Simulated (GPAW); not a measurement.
## Quasiparticle gap of SnGeH2 (chair-type functionalised monolayer) in GPAW

Wanted: ground state, empty states, screening and self-energy for SnGeH2 (chair-type functionalised monolayer).

Program: GPAW 26.7.0. Level of theory: LDA and many-body steps on it, plane waves. Results are calculated unless marked as measured.

**1. Set-up**

The cell holds 4 atoms: 1 Ge, 1 Sn and 2 H. Cell: a = 4.222 Å, b = 4.222 Å, c = 15.000 Å, α = 90.0°, β = 90.0°, γ = 120.0°. Vacuum lies along c.

Structure file:

```cif
data_structure
_symmetry_space_group_name_H-M 'P 1'
_symmetry_Int_Tables_number 1
_cell_length_a 4.2221
_cell_length_b 4.2221
_cell_length_c 15.0000
_cell_angle_alpha 90.000
_cell_angle_beta 90.000
_cell_angle_gamma 120.000
_cell_volume 231.57
loop_
_atom_site_label
_atom_site_type_symbol
_atom_site_fract_x
_atom_site_fract_y
_atom_site_fract_z
_atom_site_occupancy
Ge1 Ge 0.33333 0.66667 0.53491 1
Sn2 Sn 0.66667 0.33333 0.47746 1
H3 H 0.33333 0.66667 0.63444 1
H4 H 0.66667 0.33333 0.36556 1
```

The start is a generated structure, not a measured one.

**2. Relaxation**

This step: GPAW 26.7.0; DFT, LDA, plane waves, PAW.

A relaxation at this level of theory: leftover forces would pass straight into the levels.

The input, run.py:

```python
import json
import numpy as np
from gpaw.mpi import world
from ase import Atoms
from ase.constraints import FixSymmetry
from ase.filters import FrechetCellFilter
from ase.optimize import BFGS
from gpaw import GPAW, PW, FermiDirac

atoms = Atoms(['Ge', 'Sn', 'H', 'H'],
    cell=[[4.2221215000, 0.0000000000, 0.0000000000],
      [-2.1110607500, 3.6564644769, 0.0000000000],
      [0.0000000000, 0.0000000000, 15.0000000000]],
    scaled_positions=[[0.3333333333, 0.6666666667, 0.5349111111],
      [0.6666666667, 0.3333333333, 0.4774555556],
      [0.3333333333, 0.6666666667, 0.6344377777],
      [0.6666666667, 0.3333333333, 0.3655622223]],
    pbc=(True, True, False))
atoms.set_constraint(FixSymmetry(atoms))
atoms.calc = GPAW(mode=PW(700),
    xc='LDA',
    kpts={'size': (6, 6, 1), 'gamma': True},
    occupations=FermiDirac(0.02),
    convergence={'density': 1e-5},
    txt='relax.txt')
steps = []
opt = BFGS(FrechetCellFilter(atoms, mask=[1, 1, 0, 0, 0, 1]), logfile='bfgs.log')
opt.attach(lambda: steps.append([atoms.get_potential_energy(), atoms.cell[:], atoms.positions.copy(), atoms.get_forces()]))
converged = opt.run(fmax=0.03, steps=50)
res = {'converged': bool(converged), 'steps': steps, 'cell': atoms.cell[:], 'frac': atoms.get_scaled_positions()}

if world.rank == 0:
    with open('result.json', 'w') as f:
        json.dump(res, f, default=lambda x: x.tolist())
```

On the command line:

```
mpirun -n 4 gpaw python run.py
```

The log of the run:

```text
Step     Time          Energy          fmax
BFGS:    0       -15.909140        1.384526
BFGS:    1       -15.948318        0.573439
BFGS:    2       -15.958790        0.143351
[...]
BFGS:   11       -15.966439        0.042840
BFGS:   12       -15.966500        0.019628
```

Wall time 70 s (4 MPI ranks of Arm Neoverse V2, shared host); peak memory 1.4 GiB; 4.7 min of CPU time.

The steps of the relaxation:

```csv
step,energy less that of the first step (eV),largest force (eV/Å)
1,0.0000,1.3845
2,-0.0392,0.5734
3,-0.0496,0.0810
4,-0.0506,0.0495
5,-0.0523,0.1080
6,-0.0544,0.1308
7,-0.0561,0.1338
8,-0.0568,0.0889
9,-0.0570,0.0468
10,-0.0571,0.0444
11,-0.0572,0.0524
12,-0.0573,0.0428
13,-0.0574,0.0196
```

The atoms that moved most (Å):

```csv
atom,dx,dy,dz,length
Ge1,0.000,0.000,-0.050,0.050
Sn2,0.000,0.000,0.037,0.037
H3,0.000,0.000,0.013,0.013
```

The relaxed structure:

```xyz
4
Lattice="4.2751 0.0000 0.0000 -2.1375 3.7023 0.0000 0.0000 0.0000 15.0000" Properties=species:S:1:pos:R:3
Ge    0.0000    2.4682    7.9735
Sn    2.1375    1.2341    7.1990
H     0.0000    2.4682    9.5294
H     2.1375    1.2341    5.4835
```

**3. Ground state**

The ground-state density comes first.

The input, run.py:

```python
import json
import numpy as np
from gpaw.mpi import world
from ase import Atoms
from gpaw import GPAW, PW, FermiDirac

atoms = Atoms(['Ge', 'Sn', 'H', 'H'],
    cell=[[4.2750542115, 0.0000000000, 0.0000000000],
      [-2.1375271057, 3.7023055497, 0.0000000000],
      [0.0000000000, 0.0000000000, 15.0000000000]],
    scaled_positions=[[0.3333333333, 0.6666666667, 0.5315686324],
      [0.6666666667, 0.3333333333, 0.4799340871],
      [0.3333333333, 0.6666666667, 0.6352956762],
      [0.6666666667, 0.3333333333, 0.3655651338]],
    pbc=(True, True, False))
calc = GPAW(mode=PW(600),
    xc='LDA',
    kpts={'size': (9, 9, 1), 'gamma': True},
    occupations=FermiDirac(0.001),
    nbands=-8,
    convergence={'density': 1e-6, 'bands': -3},
    maxiter=100,
    txt='gs.txt')
atoms.calc = calc
res = {'energy': atoms.get_potential_energy()}
kpts = calc.get_ibz_k_points()
res['kpts'] = kpts
res['eigenvalues'] = [calc.get_eigenvalues(kpt=k) for k in range(len(kpts))]
res['n_electrons'] = calc.get_number_of_electrons()
calc.write('gs.gpw')

if world.rank == 0:
    with open('result.json', 'w') as f:
        json.dump(res, f, default=lambda x: x.tolist())
```

On the command line:

```
mpirun -n 4 gpaw python run.py
```

The log of the run:

```text
__  _  _
 | _ |_)|_||  |
 |__||  | ||/\| - 26.7.0

Input parameters:
  mode=PW(ecut=600.0),
  convergence={'density': 1e-06, 'bands': -3},
  kpts=MonkhorstPack(size=(9, 9, 1), gamma=True),
  maxiter=100,
  nbands=-8,
  occupations=Occupations(name='fermi-dirac', width=0.001, fixmagmom=False),
  xc=XC(name='LDA')
  [... matrices ...]
Diagonalizing LCAO Hamiltonian
Converting LCAO to pw mode

        H

        Ge
            Sn

            H

Atoms  # Å, Bohr magnetons
|   | symbol |         x |        y |        z |    initial magnetic moments |
| 0 |     Ge | -0.000000 | 2.468204 | 7.973529 | ( 0.0000,  0.0000,  0.0000) |
| 1 |     Sn |  2.137527 | 1.234102 | 7.199011 | ( 0.0000,  0.0000,  0.0000) |
| 2 |      H | -0.000000 | 2.468204 | 9.529435 | ( 0.0000,  0.0000,  0.0000) |
| 3 |      H |  2.137527 | 1.234102 | 5.483477 | ( 0.0000,  0.0000,  0.0000) |

Unit cell  # Å
| periodic |         x |        y |         z |   lengths |     angles |
|      yes |  4.275054 | 0.000000 |  0.000000 |  4.275054 |  90.000000 |
|      yes | -2.137527 | 3.702306 |  0.000000 |  4.275054 |  90.000000 |
|       no |  0.000000 | 0.000000 | 15.000000 | 15.000000 | 120.000000 |

Number of symmetries: 6
Symmetry operations  # r_c * U_cc + t_c -> r_c
|   | kind |            matrix            |
| 0 |  σ   |  1, 1, 0,  0,-1, 0,  0, 0, 1 |
| 1 |  E   |  1, 0, 0,  0, 1, 0,  0, 0, 1 |
| 2 |  C3  |  0, 1, 0, -1,-1, 0,  0, 0, 1 |
| 3 |  σ   |  0,-1, 0, -1, 0, 0,  0, 0, 1 |
| 4 |  σ   | -1, 0, 0,  1, 1, 0,  0, 0, 1 |
| 5 |  C3  | -1,-1, 0,  1, 0, 0,  0, 0, 1 |

BZ-sampling:
  Number of BZ points: 81
  Number of IBZ points: 12

  Monkhorst-Pack size: [9, 9, 1]
  Monkhorst-Pack shift: [0, 0, 0]

K-points  # in reciprocal-cell coordinates
|     |                                coordinates |     weight |
|   0 | (  0.00000000,   0.00000000,   0.00000000) | 0.01234568 |
|   1 | (  0.11111111,   0.00000000,   0.00000000) | 0.07407407 |
|   2 | (  0.22222222,  -0.11111111,   0.00000000) | 0.07407407 |
|   3 | (  0.22222222,   0.00000000,   0.00000000) | 0.07407407 |
|   4 | (  0.33333333,  -0.11111111,   0.00000000) | 0.14814815 |
|   5 | (  0.33333333,   0.00000000,   0.00000000) | 0.07407407 |
|   6 | (  0.33333333,   0.33333333,   0.00000000) | 0.02469136 |
|   7 | (  0.44444444,  -0.22222222,   0.00000000) | 0.07407407 |
|   8 | (  0.44444444,  -0.11111111,   0.00000000) | 0.14814815 |
|   9 | (  0.44444444,   0.00000000,   0.00000000) | 0.07407407 |
| ... |                                            |            |
|  11 | (  0.44444444,   0.44444444,   0.00000000) | 0.07407407 |

Plane wave coefficients: 7973
Cutoff: 600.0 eV

Spin-components: 1 (collinear spins)
Bands:           18
Projectors:      17
Spin-degeneracy: 2
Datatype:        complex128

  Storage: CPU
  Wave functions: 27_554_688 bytes (6_888_672 per core)
  Projectors: 41_332_032 bytes (10_333_008 per core)
  [... matrices ...]
Parallelization:
  kpt:    4
  domain: 1
  band:   1

Density:
  Valence electrons: 20.0
  Components: 1
  Grid points: [25 25 90]
  Charge: 0.0  # |e|

Potential:
  Grid points: [25 25 90]

species:
  Ge:
    name:    Germanium
    Z:       32.0
    valence: 4
    core:    28
    charge:  0.0  # [|e|]
    compensation charges:
      type: gauss
      rc: 0.32  # [Å]
      lmax: 2
    cutoffs:
      filter: 1.77  # [Å]
      core: 3.42  # [Å]
    projectors
    | kind |    occ | energy [eV] | rcut [Å] |
    |   4s |  2.000 |     -11.940 |    1.005 |
    |   4p |  2.000 |      -4.047 |    1.005 |
    |    s |        |      15.272 |    1.005 |
    |    p |        |      23.164 |    1.005 |
    |    d |        |       0.000 |    1.005 |

    Using partial waves for Ge as LCAO basis

  Sn:
    name:    Tin
    Z:       50.0
    valence: 14
    core:    36
    charge:  0.0  # [|e|]
    compensation charges:
      type: gauss
      rc: 0.38  # [Å]
      lmax: 2
    cutoffs:
      filter: 2.23  # [Å]
      core: 2.35  # [Å]
    projectors
    | kind |    occ | energy [eV] | rcut [Å] |
    |   5s |  2.000 |     -10.799 |    1.201 |
    |   5p |  2.000 |      -3.869 |    1.270 |
    |   4d | 10.000 |     -25.910 |    1.185 |
    |    s |        |      16.413 |    1.201 |
    |    p |        |      23.342 |    1.270 |
    |    d |        |       1.302 |    1.185 |

    Using partial waves for Sn as LCAO basis

  H:
    name:    Hydrogen
    Z:       1.0
    valence: 1
    core:    0
    charge:  0.0  # [|e|]
    compensation charges:
      type: gauss
      rc: 0.15  # [Å]
      lmax: 2
    cutoffs:
      filter: 0.85  # [Å]
      core: 0.53  # [Å]
    projectors
    | kind |    occ | energy [eV] | rcut [Å] |
    |   1s |  1.000 |      -6.353 |    0.476 |
    |    s |        |      20.858 |    0.476 |
    |    p |        |       0.000 |    0.476 |

    Using partial waves for H as LCAO basis

Reference energy: -224907.662442  # eV

eigensolver:
  PPCG
  Converge bands: -3
  niter=2

density mixing:
  MSR1-Mixer
  Pratt-step length: 0.05
  Maximum mixing coefficient: 0.75
  Old densities: 10
  SVD Regularization: 0.005
  Good broyden scale: 1.0
  Trust region scale: 1.0
  Backstep threshold: 4.0
  History deletion threshold: 6.0
  Fourier metric: weight=20.0, sigma=0.015

occupation numbers:
  Fermi-Dirac:
    width: 0.0010  # eV

poisson solver:
  ecut: 4800.0  # eV

xc functional:
  name: None

Initialization done in: 0.755 s

convergence criteria:
- Maximum integral of absolute [dens]ity change: 1e-06 electrons / valence electron
- Maximum [total energy] change in last 3 cyles: 0.0005 eV / valence electron
- Maximum integral of absolute [eigenst]ate change: 4e-08 eV^2 / valence electron
maximum number of iterations: 100

SCF iterations
|iter     |     time |      energy | eigst |  dens |
|iter:   1|  |  -16.598296 | +1.10 |       |
|iter:   2|  |  -16.534310 | -0.12 | -1.01 |
|iter:   3|  |  -15.986063 | -0.99 | -1.04 |
|iter:   4|  |  -15.984096 | -1.90 | -1.69 |
|iter:   5|  |  -15.981628c| -2.22 | -2.06 |
|iter:   6|  |  -15.981392c| -3.33 | -2.28 |
|iter:   7|  |  -15.981410c| -4.77 | -3.21 |
|iter:   8|  |  -15.981412c| -5.62 | -3.98 |
|iter:   9|  |  -15.981413c| -6.41 | -4.51 |
|iter:  10|  |  -15.981413c| -7.18 | -4.91 |
|iter:  11|  |  -15.981413c| -7.51c| -5.33 |
|iter:  12|  |  -15.981413c| -8.01c| -5.85 |
|iter:  13|  |  -15.981413c| -8.29c| -6.25c|

Converged in 13 steps
SCF loop duration: 6.346 s (0.488 s/step)
Energy contributions relative to reference atoms: (reference = -224907.662442)
  [... matrices ...]
Energy contributions:
  Kinetic:          25.469546
  Coulomb:         -25.196594
  Zero:              0.007989
  External:          0.000000
  Xc:              -16.262354
  Entropy:          -0.000000
  Spinorbit:         0.000000
  ----------------------------
  Free energy:     -15.981413
  Extrapolated:    -15.981413

dipole moment: (0.719229, -0.415089, 0.017490)  # |e|*Ang

Fermi level: -2.568
Eigenvalues  # (at kpt = [0.000, 0.000, 0.000])
| band index |      eig [eV] | occ [0-2] |
|          0 |       -23.430 |     2.000 |
|        ... |               |           |
|          2 |       -23.419 |     2.000 |
|          3 |       -23.336 |     2.000 |
|          4 |       -23.336 |     2.000 |
|          5 |       -13.152 |     2.000 |
|          6 |        -8.434 |     2.000 |
|          7 |        -4.889 |     2.000 |
|          8 |        -2.603 |     2.000 |
|          9 |        -2.603 |     2.000 |
|         10 |        -1.755 |     0.000 |
|         11 |         1.082 |     0.000 |
|         12 |         1.280 |     0.000 |
|         13 |         1.280 |     0.000 |
|         14 |         1.772 |     0.000 |
|         15 |         2.991 |     0.000 |
|         16 |         3.129 |     0.000 |
|         17 |         4.718 |     0.000 |

Gap: 0.848 eV
Transition (v -> c):
  (s=0, k=0, n=9, [0.00, 0.00, 0.00]) -> (s=0, k=0, n=10, [0.00, 0.00, 0.00])
No difference between direct/indirect transitions
vacuum-level: 2.418  # V
# Writing to gs.gpw (mode='')
  [... matrices ...]
```

Wall time 8.5 s (4 MPI ranks); peak memory 0.92 GiB; 34 s of CPU time.

This step gave:

```yaml
total_energy: -15.98 eV
gap: 0.8479 eV
k_of_the_valence_top: 0, 0, 0
k_of_the_conduction_bottom: 0, 0, 0
least_direct_gap: 0.8479 eV
```

The gap is direct, at Γ.

**4. Empty states on the mesh, 6×6×1 mesh, 260 bands**

The sums over transitions need many empty states on a uniform mesh; this step solves for them.

The input, run.py:

```python
import json
import numpy as np
from gpaw.mpi import world
from gpaw import GPAW

calc = GPAW('gs.gpw').fixed_density(kpts={'size': (6, 6, 1), 'gamma': True},
    nbands=303,
    convergence={'bands': 260},
    txt='nscf.txt')
calc.write('full.gpw', mode='all')
res = {}
kpts = calc.get_ibz_k_points()
res['kpts'] = kpts
res['eigenvalues'] = [calc.get_eigenvalues(kpt=k) for k in range(len(kpts))]
res['n_electrons'] = calc.get_number_of_electrons()

if world.rank == 0:
    with open('result.json', 'w') as f:
        json.dump(res, f, default=lambda x: x.tolist())
```

On the command line:

```
mpirun -n 4 gpaw python run.py
```

The log of the run:

```text
Diagonalizing LCAO Hamiltonian
Converting LCAO to pw mode
convergence criteria:
- Maximum integral of absolute [eigenst]ate change: 4e-08 eV^2 / valence electron
maximum number of iterations: 100

SCF iterations
|iter     |     time |      energy | eigst |  dens |
|iter:   1|  |             | +4.72 |       |
|iter:   2|  |             | +3.47 |       |
|iter:   3|  |             | +2.36 |       |
[...]
|iter:  16|  |             | -6.98 |       |
|iter:  17|  |             | -7.17 |       |
|iter:  18|  |             | -7.49c|       |
SCF steps: 18
  __  _  _
 | _ |_)|_||  |
 |__||  | ||/\| - 26.7.0

Input parameters:
  mode=PW(ecut=600.0),
  convergence={'bands': 260},
  gpts=array([25, 25, 90]),
  kpts=MonkhorstPack(size=(6, 6, 1), gamma=True),
  maxiter=100,
  nbands=303,
  occupations=Occupations(name='fermi-dirac', width=0.001, fixmagmom=False),
  parallel={},
  xc=XC(name='LDA')
# Writing to full.gpw (mode='all')
  [... matrices ...]

timing:  # [seconds]
  Total: 0.096  # ━━━━━━━━━━━━━━━━━━━━━━━━━━━━━━━━━━━━━━━━━━━━━━━━━━━━━━━━━━━
```

The job ended after 3 min (4 MPI ranks; peak memory 1.7 GiB).

Numbers from this step:

```
gap                                                           : 0.8479 eV
k of the valence top                                          : 0, 0, 0
k of the conduction bottom                                    : 0, 0, 0
least direct gap                                              : 0.8479 eV
k points computed                                             : 7
lowest point of the top converged band, above the valence top : 58.2326 eV
```

On this mesh the gap is 0.848 eV.

(Continued in part 2 of 2.)

[Paths, hosts, dates, memory and timing lines, banners, echoed tables and standing remarks are left out of the program output.]

[Logs are printed without paths, hosts, clocks, repeated set-up lines and the standing remarks that a program may print on its own settings, such as how far it seeks lower states.]

[Runs of the session that timed out or met a known fault of the program may be left out.]

[Hosts, paths, dates, database ids (printed as entryN), source tags and the programs' standing remarks are cut or masked in the printed files.]
